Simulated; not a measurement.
# 2H-VOSe monolayer in a perpendicular field

Wanted: the out-of-plane response of the 2H-VOSe monolayer. A positive field points along +c.

Method: plane-wave DFT, PBE-D3(BJ), built-in PAW.

## 1. Starting point

The cell holds 3 atoms: 1 Se, 1 V and 1 O. Cell: a = 3.073 Å, b = 3.073 Å, c = 36.838 Å, α = 90.0°, β = 90.0°, γ = 120.0°. Vacuum lies along c.

## 2. Relaxing the slab

The starting cell is a guess, so the in-plane lattice and the atoms are relaxed first, with the slab cut off from its images along the normal.

File input.yaml:

```yaml
crystal:
  lattice:
    - [3.072714, 0.0, 0.0]
    - [-1.536357, 2.6610483826, 0.0]
    - [0.0, 0.0, 36.837814808]
  atoms:
    - { symbol: Se, position: [0.3333333333, 0.6666666667, 0.4601250125] }
    - { symbol: V, position: [0.0, 0.0, 0.51161106], spin: 1.0 }
    - { symbol: O, position: [0.3333333333, 0.6666666667, 0.5398749875] }
  periodic: [true, true, false]
magnetization:
  spin_polarized: true
kpoints:
  mp_grid: { grid: [12, 12, 1] }
hamiltonian:
  xc: pbe
  dispersion: d3bj
scf:
  occupations: { method: fermi_dirac, width: 0.05 }
  convergence: { dr2_threshold: 1.0e-09 }
relax:
  f_tol: 0.004
  max_steps: 90
  cell: {}
output:
  write_potential: true
  write_density: true
  volumetric_format: npy
```

Run with:

```sh
dft run input.yaml --threads 2 --pin off --max-ram 3072MiB --backend cpu --events-out ev --progress --plain --runs-dir out
```

Numbers of over 12 decimals in the logs are rounded to 6 here.

The program printed:

```text
Warning: relax.cell: scf.convergence.dr2_threshold = 1e-9 eV is looser than the 1.79225332134e-10 eV advised for a relaxation that steers and ends on the stress (1e-10 eV for each atom of the cell: 3, times the square of relax.cell.stress_2d_tol = 0.05 N/m over 12.9 Å (the atoms' height at the walk's start and 5 Å past either face), 3.865e-2 GPa, over a crystal's default 0.05). What an SCF threshold leaves in a stress goes as its square root, and in the free energy as the threshold itself, and one threshold admits the most on a small cell: [figures from the program's tests cut] Set scf.convergence.dr2_threshold to 1.79225332134e-10 eV or tighter. [rest of the remark cut]
Engine: dft, aarch64-unknown-linux-gnu
Pseudopotentials: kind: paw
Pseudopotential: Se, paw, valence charge 16, recommended cutoff 420 eV (normal), Se.paw
Pseudopotential: V, paw, valence charge 13, recommended cutoff 420 eV (normal), V.paw
Pseudopotential: O, paw, valence charge 6, recommended cutoff 420 eV (normal), O.paw
Functional definition: PBE
  parameter kappa = 0.804
  parameter beta = 0.066725
  exchange = pbe_x(kappa = kappa, mu = beta*pi^2/3)
  correlation = pbe_c(beta = beta)
Crystal: 3 atoms, lattice volume = 301.210 Å³
Basis set: ecut = 420 eV, 5859 PW (Γ), exchange–correlation on 48×48×500 points (8 copies of the dense FFT grid, shifted against one another)
Bands: 22, of which v1, the nominal top of the filled ones, is band 18 counted from 1 (17 counted from 0)
Symmetry: 6 space group operations
Space group: P3m1 (ITA 156), of the structure as read, at distance tolerance 6.7e-5 Å
Magnetic group: BNS 156.49 (UNI 1279), of the structure as read, at distance tolerance 6.7e-5 Å
k-points: 19 of 144 (time reversal used)
Non-local potential: Se, projectors of the file, l = 0: 2, l = 1: 2, l = 2: 3, l = 3: 1
Non-local potential: V, projectors of the file, l = 0: 3, l = 1: 2, l = 2: 3, l = 3: 1
Non-local potential: O, projectors of the file, l = 0: 2, l = 1: 2, l = 2: 1
PAW form: soft (Blöchl's): semilocal exchange-correlation on the pseudo side does not see the compensation charge
PAW one-centre angular grid: Se, 590 points (default); XC on 64 Gauss nodes
PAW one-centre angular grid: V, 590 points (default); XC on 64 Gauss nodes
PAW one-centre angular grid: O, 110 points (default); XC on 64 Gauss nodes
Initial density: superposition of atomic densities (neutral atoms: chi_scale 0, normalization atom)
Starting moments: Σ|m| = 1 μB on 1 of 3 sites
Initial wavefunctions: pseudopotential atomic-orbital guess
Functional: x = pbe(κ = 0.804, μ = 0.219515), c = pbe(β = 0.066725)
SCF iter   1: F=—  HF=-8953.247543 eV  |F-HF|=—  |Δ(HF+E_count)|=         —  Δρ=2.58e-2 (↑2.58e-2 ↓2.36e-2)  dr2=1.22e1  dr2_m=2.58e-2  M=0.934 μB ∫|m|=1.023 μB  β_m=0.30  ethr=3.10e-3  ⟨swp⟩=13.4  Hψ=6028  notcnv=0
Mixer restart at iter 1: flushing history
preconditioner: auto → LDOS  [metal: Δε(μ)=0.102 eV  Ē_g=7.361 eV  σ=0.050 eV  W_gap=0.40  n_scr=22 (ndim 8)  ℏωp=8.3 eV  f_vac=0.816  D(μ)=1.72/eV (n_scr^D=10)]
spin=Collinear: LDOS preconditioning applied to the charge; magnetization (m = ρ↑ − ρ↓) channel mixes plain (no charge-response kernel on spin).
SCF iter   2: F=—  HF=-8951.435674 eV  |F-HF|=—  |Δ(HF+E_count)|=    1.81e0  Δρ=1.38e-2 (↑1.38e-2 ↓1.25e-2)  dr2=3.33e0  dr2_m=1.38e-2  M=0.890 μB ∫|m|=1.052 μB  β_m=0.44  ethr=3.10e-3  ⟨swp⟩=3.2  Hψ=1962  notcnv=0
SCF iter   3: F=—  HF=-8950.787075 eV  |F-HF|=—  |Δ(HF+E_count)|=   6.49e-1  Δρ=3.10e-3 (↑2.56e-3 ↓3.10e-3)  dr2=3.99e-2  dr2_m=2.69e-3  M=0.829 μB ∫|m|=1.054 μB  β_m=0.46  ethr=3.10e-3  ⟨swp⟩=2.9  Hψ=1855  notcnv=0
SCF iter   4: F=—  HF=-8950.813838 eV  |F-HF|=—  |Δ(HF+E_count)|=         —  Δρ=1.96e-3 (↑1.77e-3 ↓1.96e-3)  dr2=1.05e-2  dr2_m=4.58e-3  M=0.795 μB ∫|m|=0.989 μB  β_m=0.46  ethr=1.14e-4  ⟨swp⟩=3.3  Hψ=2073  notcnv=0
SCF iter   5: F=—  HF=-8950.819118 eV  |F-HF|=—  |Δ(HF+E_count)|=         —  Δρ=9.62e-4 (↑8.52e-4 ↓9.62e-4)  dr2=3.75e-3  dr2_m=1.17e-3  M=0.801 μB ∫|m|=0.999 μB  β_m=0.46  ethr=3.01e-5  ⟨swp⟩=2.9  Hψ=1479  notcnv=0
SCF iter   6: F=—  HF=-8950.822020 eV  |F-HF|=—  |Δ(HF+E_count)|=   2.90e-3  Δρ=5.74e-4 (↑4.55e-4 ↓5.74e-4)  dr2=7.16e-4  dr2_m=4.26e-4  M=0.802 μB ∫|m|=1.001 μB  β_m=0.66  ethr=1.07e-5  ⟨swp⟩=2.4  Hψ=1161  notcnv=0
SCF iter   7: F=—  HF=-8950.823557 eV  |F-HF|=—  |Δ(HF+E_count)|=   1.54e-3  Δρ=1.61e-4 (↑1.61e-4 ↓1.49e-4)  dr2=3.28e-4  dr2_m=2.99e-5  M=0.808 μB ∫|m|=1.009 μB  β_m=0.63  ethr=2.05e-6  ⟨swp⟩=3.0  Hψ=1456  notcnv=0
SCF iter   8: F=—  HF=-8950.823676 eV  |F-HF|=—  |Δ(HF+E_count)|=   1.20e-4  Δρ=7.17e-5 (↑7.17e-5 ↓6.32e-5)  dr2=1.29e-5  dr2_m=1.07e-5  M=0.809 μB ∫|m|=1.010 μB  β_m=0.82  ethr=9.38e-7  ⟨swp⟩=2.5  Hψ=1255  notcnv=0
SCF iter   9: F=—  HF=-8950.823697 eV  |F-HF|=—  |Δ(HF+E_count)|=   2.13e-5  Δρ=3.35e-5 (↑3.35e-5 ↓2.13e-5)  dr2=5.36e-6  dr2_m=1.52e-6  M=0.812 μB ∫|m|=1.013 μB  β_m=0.79  ethr=3.69e-8  ⟨swp⟩=3.6  Hψ=1978  notcnv=0
SCF iter  10: F=—  HF=-8950.823696 eV  |F-HF|=—  |Δ(HF+E_count)|=   1.20e-6  Δρ=1.07e-5 (↑7.48e-6 ↓1.07e-5)  dr2=7.52e-7  dr2_m=6.98e-8  M=0.812 μB ∫|m|=1.013 μB  β_m=0.76  ethr=1.53e-8  ⟨swp⟩=3.2  Hψ=1668  notcnv=0
SCF iter  11: F=—  HF=-8950.823697 eV  |F-HF|=—  |Δ(HF+E_count)|=   4.01e-7  Δρ=2.61e-6 (↑1.52e-6 ↓2.61e-6)  dr2=1.23e-7  dr2_m=5.54e-9  M=0.812 μB ∫|m|=1.014 μB  β_m=0.76  ethr=2.15e-9  ⟨swp⟩=3.3  Hψ=1676  notcnv=0
SCF iter  12: F=—  HF=-8950.823697 eV  |F-HF|=—  |Δ(HF+E_count)|=   1.26e-7  Δρ=6.11e-7 (↑6.11e-7 ↓5.19e-7)  dr2=1.44e-9  dr2_m=4.42e-10  M=0.812 μB ∫|m|=1.014 μB  β_m=0.76  ethr=3.50e-10  ⟨swp⟩=3.3  Hψ=1450  notcnv=0
SCF iter  13: F=—  HF=-8950.823697 eV  |F-HF|=—  |Δ(HF+E_count)|=   3.48e-8  Δρ=2.38e-7 (↑2.10e-7 ↓2.38e-7)  dr2=4.88e-10  dr2_m=9.61e-11  M=0.812 μB ∫|m|=1.014 μB  β_m=0.85  ethr=4.11e-12  ⟨swp⟩=4.1  Hψ=2121  notcnv=0
SCF iter  14: F=-8950.823697 eV  HF=-8950.823697 eV  |F-HF|=5.77e-10  |Δ(HF+E_count)|=   1.19e-8  Δρ=8.64e-8 (↑8.64e-8 ↓7.26e-8)  dr2=6.53e-11  dr2_m=5.01e-12  M=0.812 μB ∫|m|=1.014 μB  ethr=1.40e-12  ⟨swp⟩=7.4  Hψ=5482  notcnv=0
SCF 1 converged in 14 iterations: F = -8950.823697 eV  dr2 = 6.53e-11
  greatest PAW one-centre occupation: 1.000 electrons in one spin orbital (limit 2), on the Se atom at site 0 (counted from 0), in its partial waves of l = 2
relax step   1: F+E_penalty+E_count = -8950.82369678 eV  Δ(F+E_penalty+E_count) = +0.000e0 eV  max|allowed force component| = 2.294e0 eV/Å  Δτ_max = 0.0000 Å  P = -6.309 N/m  Ω = 301.210 Å³  fix = [c, alpha, beta]  reactions: c -0.000 N/m  (14 SCF iters, accepted)
Crystal: 3 atoms, lattice volume = 301.719 Å³
[...]
SCF iter  11: F=-8951.158077 eV  HF=-8951.158077 eV  |F-HF|=3.44e-9  |Δ(HF+E_count)|=   2.05e-8  Δρ=1.68e-7 (↑9.83e-8 ↓1.68e-7)  dr2=2.00e-10  dr2_m=1.51e-11  M=0.671 μB ∫|m|=0.782 μB  ethr=2.86e-12  ⟨swp⟩=8.4  Hψ=6338  notcnv=0
SCF 3 converged in 11 iterations: F = -8951.158077 eV  dr2 = 2.00e-10
relax step   3: F+E_penalty+E_count = -8951.15807734 eV  Δ(F+E_penalty+E_count) = -1.150e-1 eV  max|allowed force component| = 2.402e-1 eV/Å  Δτ_max = 0.0881 Å  P = -1.018 N/m  Ω = 291.187 Å³  energy of the carried Pulay correction = +2.877e-3 eV  fix = [c, alpha, beta]  reactions: c -0.000 N/m  (11 SCF iters, accepted)
[...]
relax step   4: F+E_penalty+E_count = -8951.16234790 eV  Δ(F+E_penalty+E_count) = -4.271e-3 eV  max|allowed force component| = 1.005e-2 eV/Å  Δτ_max = 0.0086 Å  P = +0.089 N/m  Ω = 288.724 Å³  energy of the carried Pulay correction = +3.599e-3 eV  fix = [c, alpha, beta]  reactions: c +0.000 N/m  (10 SCF iters, accepted)
[...]
relax step   5: F+E_penalty+E_count = -8951.16229307 eV  Δ(F+E_penalty+E_count) = +5.483e-5 eV  max|allowed force component| = 1.599e-3 eV/Å  Δτ_max = 0.0009 Å  P = +0.003 N/m  Ω = 289.008 Å³  energy of the carried Pulay correction = +3.516e-3 eV  fix = [c, alpha, beta]  reactions: c +0.000 N/m  (7 SCF iters, accepted)
[...]
relax step   6: F+E_penalty+E_count = -8951.15954679 eV  Δ(F+E_penalty+E_count) = +2.746e-3 eV  max|allowed force component| = 2.104e-3 eV/Å  Δτ_max = 0.0000 Å  P = -0.067 N/m  Ω = 289.008 Å³  fix = [c, alpha, beta]  reactions: c -0.000 N/m  stress off target by 6.66e-2 N/m on what of the cell is left free  SCF on the basis re-selected at this cell (its energy is not comparable with the rows above)  (7 SCF iters)
[...]
relax step   7: F+E_penalty+E_count = -8951.15961411 eV  Δ(F+E_penalty+E_count) = -6.732e-5 eV  max|allowed force component| = 1.296e-3 eV/Å  Δτ_max = 0.0002 Å  P = -0.001 N/m  Ω = 288.816 Å³  energy of the carried Pulay correction = +5.654e-5 eV  fix = [c, alpha, beta]  reactions: c -0.000 N/m  (7 SCF iters, accepted)
iter 1 solved again at ethr=7.80e-8 eV; its pass at ethr=3.10e-3 eV (dr2=2.73e-5 eV) is discarded
SCF iter   1: F=—  HF=-8951.159579 eV  |F-HF|=—  |Δ(HF+E_count)|=         —  Δρ=1.03e-6 (↑1.03e-6 ↓9.71e-7)  dr2=7.24e-9  dr2_m=2.90e-11  M=0.638 μB ∫|m|=0.736 μB  β_m=0.65  ethr=7.80e-8  ⟨swp⟩=6.4  Hψ=9971  notcnv=0
eigensolver tolerance schedule: the retry pair's looser diagonalisation over-reported the residual by 3773.04 of it (diagonalisation noise at 0.10 of the residual, at the tolerance the schedule requests for it); recorded, not acted on — ethr = c·dr2/N_el stays at c = 1.0e-1
preconditioner: auto → LDOS  [metal: Δε(μ)=0.043 eV  Ē_g=8.619 eV  σ=0.050 eV  W_gap=0.21  n_scr=18 (ndim 8)  ℏωp=9.0 eV  f_vac=0.830  D(μ)=2.08/eV (n_scr^D=12)]
spin=Collinear: LDOS preconditioning applied to the charge; magnetization (m = ρ↑ − ρ↓) channel mixes plain (no charge-response kernel on spin).
SCF iter   2: F=—  HF=-8951.159553 eV  |F-HF|=—  |Δ(HF+E_count)|=   2.67e-5  Δρ=5.33e-7 (↑5.33e-7 ↓5.23e-7)  dr2=7.30e-9  dr2_m=1.09e-11  M=0.638 μB ∫|m|=0.736 μB  β_m=0.37  ethr=2.07e-11  ⟨swp⟩=5.1  Hψ=2619  notcnv=0
SCF iter   3: F=—  HF=-8951.159553 eV  |F-HF|=—  |Δ(HF+E_count)|=   5.11e-9  Δρ=3.94e-7 (↑3.94e-7 ↓3.61e-7)  dr2=9.85e-10  dr2_m=1.19e-11  M=0.638 μB ∫|m|=0.736 μB  β_m=0.69  ethr=2.07e-11  ⟨swp⟩=2.3  Hψ=1023  notcnv=0
SCF iter   4: F=-8951.159553 eV  HF=-8951.159553 eV  |F-HF|=1.99e-9  |Δ(HF+E_count)|=  5.55e-10  Δρ=1.10e-7 (↑1.10e-7 ↓1.00e-7)  dr2=1.47e-10  dr2_m=1.34e-12  M=0.638 μB ∫|m|=0.736 μB  ethr=2.81e-12  ⟨swp⟩=11.2  Hψ=6746  notcnv=0
SCF 8 converged in 4 iterations: F = -8951.159553 eV  dr2 = 1.47e-10
relax step   8: F+E_penalty+E_count = -8951.15955279 eV  Δ(F+E_penalty+E_count) = +6.131e-5 eV  max|allowed force component| = 1.278e-3 eV/Å  Δτ_max = 0.0000 Å  P = -0.002 N/m  Ω = 288.816 Å³  fix = [c, alpha, beta]  reactions: c -0.000 N/m  stress off target by 2.19e-3 N/m on what of the cell is left free  SCF on the basis re-selected at this cell (its energy is not comparable with the rows above)  (4 SCF iters)
basis re-selected at this cell: Δ(F+E_penalty+E_count) = +6.131e-5 eV, ΔP = -0.001 N/m vs the last step (what re-selecting the basis moved, of the pressure what is left beyond the Pulay correction that the steps carried, after the strain that the cell walked since its last selection, with what the two solves' SCF thresholds leave and, on support functions, any second-order correction that the steps lacked; it is no m [...]
WARN: The output density's exchange-correlation potential varies sharply where the density is thin. Do not read a vacuum level from v_tot or v_xc, or from such a field of the output density. On a cell that repeats whose density bears no net charge and no dipole along the vacuum's axis use v_es (v_loc + v_h of the components); under efield.dipole_correction with no amplitude use v_es + v_field, which holds any externa [...]
SCF converged after 4 iterations
Magnetization: 0.6380 μB (17.8190 up, 17.1810 down)
Absolute magnetization: 0.7342 μB (∫|ρ↑−ρ↓|, with the PAW one-centre terms)
Spin contamination: 0.0087 ħ² per cell (⟨S²⟩ above its minimum at these occupations)
Per-site moments (μB) at R_I (Å): [(-0.033904, 1.028617), (0.423787, 0.808085), (0.052945, 0.808085)]
Free energy (F): -8951.159553 eV
Harris-Foulkes:  -8951.159553 eV  (|F-HF|=1.99e-9)
Internal energy: -8951.142851 eV  (E = F + TS)
E sigma→0 (E₀):  -8951.151202 eV
Entropy (-TS):   -0.016701 eV (-5.567 meV/atom)
Fermi energy:    -5.264361 eV
--- Per-component energies (eV) ---
  E_band       = -1140.812729
  E_kinetic    = 630.209176
  E_local      = -114613.101593  (includes V_loc(G=0)·N_el)
  E_nonlocal   = -594.399791
  E_hartree    = 56903.797247
  E_xc         = -308.950965
  E_vxc        = -358.367806  (∫ρ·V_xc dr)
  E_paw        = -3180.940921  (= ΣΔE_a)
  E_vpaw       = -12.750103  (= ΣTr[D̂ρ^β])
  E_aug_tail   = 0.002146  (compensation charges beyond the density's cutoff)
  E_ewald      = 52212.957937
  E_disp       = -0.716087  (pairwise vdW)
  E_smearing   = -0.016701  (= −TS)
  E_closure    = 0.000000  (closes the sum)
  Σ components = -8951.159553   (vs F -8951.159553, Δ=0.00e0)
--- Forces (eV/Å), atoms counted from 1 ---
  atom   1  Se    -0.00000000    -0.00000000     0.00064883
  atom   2  V     -0.00000000    -0.00000000    -0.00127776
  atom   3  O     -0.00000000    -0.00000000     0.00062923
  max |Σ_I F_I| component: 2.98e-7 eV/Å
--- 2D stress c σ (N/m, compression-positive) ---
       -0.002194       0.000000      -0.000000
        0.000000      -0.002194      -0.000000
       -0.000000      -0.000000      -0.000000
  P = ½ c Tr σ = -0.0022 N/m
--- Band table (eV; the first three rows and the last of 38) ---
  k-point 0 ↑: bands = [... 14 lower, -8.7327, -6.0259, -6.0259, -4.4217, -2.9629, -2.9629, -2.0815, -2.0815]
  k-point 1 ↑: bands = [... 14 lower, -8.6197, -6.2382, -6.1016, -4.5300, -3.0918, -2.9391, -2.6413, -2.2036]
  k-point 2 ↑: bands = [... 14 lower, -8.3604, -6.9971, -6.2671, -4.9266, -3.7441, -3.0495, -2.9487, -2.3402]
  k-point 18 ↓: bands = [... 14 lower, -9.8504, -9.5148, -7.1316, -5.4282, -4.1718, -3.2494, -2.5675, -2.4184]
  the weakly bound empty levels are not read free of the cell's end (no_gap_told)
--- Relaxed structure (6 steps of the walk, 6 accepted, 2 SCFs on fresh bases) ---
  F+E_penalty+E_count = -8951.15955279 eV   max|allowed force component| = 1.278e-3 eV/Å   (the final SCF, on the basis selected at the relaxed cell)
  cell:  # Å, volume = 288.8158 Å³
    - [3.008834, 0, 0]
    - [-1.504417, 2.605727, 0]
    - [0, 0, 36.837814808]
  atoms:
    - { symbol: Se, position: [0.333333, 0.666667, 0.463301] }
    - { symbol: V, position: [3.895061601233096e-19, -3.700743415524895e-17, 0.511864] }
    - { symbol: O, position: [0.333333, 0.666667, 0.536446] }
```

Wall time 95 s (2 threads of Arm Neoverse V2, shared host); peak memory 0.66 GiB.

Step by step:

| step | energy less that of the first step (eV) | largest force component (eV/Å) | volume (Å³) |
| --- | --- | --- | --- |
| 1 | 0.0000 | 2.2944 | 301.21 |
| 2 | -0.2194 | 1.4581 | 301.72 |
| 3 | -0.3344 | 0.2402 | 291.19 |
| 4 | -0.3387 | 0.0100 | 288.72 |
| 5 | -0.3386 | 0.0016 | 289.01 |
| 6* | -0.3358 | 0.0021 | 289.01 |
| 7 | -0.3359 | 0.0013 | 288.82 |
| 8* | -0.3359 | 0.0013 | 288.82 |

Relaxation steps marked * repeat the geometry before them on a plane-wave basis chosen anew for their cell, so energy and pressure can jump there.

Forces are held to the 6 operations that the run works with; a distortion that breaks them can't arise in this run.

| cell as run | before | after | change |
| --- | --- | --- | --- |
| a (Å) | 3.073 | 3.009 | -2.1 % |
| b (Å) | 3.073 | 3.009 | -2.1 % |

The atoms that moved most (Å, along periodic axes as changes of fractional coordinates times the final cell, across vacuum about the mean position):

| atom | dx | dy | dz | length |
| --- | --- | --- | --- | --- |
| O3 | 0.000 | 0.000 | -0.126 | 0.126 |
| Se1 | 0.000 | 0.000 | 0.117 | 0.117 |
| V2 | 0.000 | 0.000 | 0.009 | 0.009 |

The relaxed structure:

```
Se V O
1.0
     3.00883    0.00000    0.00000
    -1.50442    2.60573    0.00000
     0.00000    0.00000   36.83781
Se V O
1 1 1
Direct
  0.33333 0.66667 0.46330
  0.00000 0.00000 0.51186
  0.33333 0.66667 0.53645
```

This step gave:

| Item | Value |
| --- | --- |
| energy at zero smearing | -8951.1512 eV |
| total moment | 0.6380 μB |
| site moments | -0.03390, 0.4238, 0.05294 μB |

Site moment by atom:

| atom | site moment (μB) |
| --- | --- |
| Se1 | -0.034 |
| V2 | 0.424 |
| O3 | 0.053 |

The lattice constant a goes from 3.073 to 3.009 Å.

(Part 1 of 2 ends here.)

[Logs are printed without paths, hosts, clocks, repeated set-up lines and the standing remarks that a program may print on its own settings, such as how far it seeks lower states.]

[Hosts, paths, dates, database ids (printed as entryN), source tags and the programs' standing remarks are cut or masked in the printed files.]

[Maps of the electrostatic potential energy from the program leave out the sawtooth potential of an applied field or a dipole correction, so their vacuum need not be flat; planar profiles and work functions include it.]
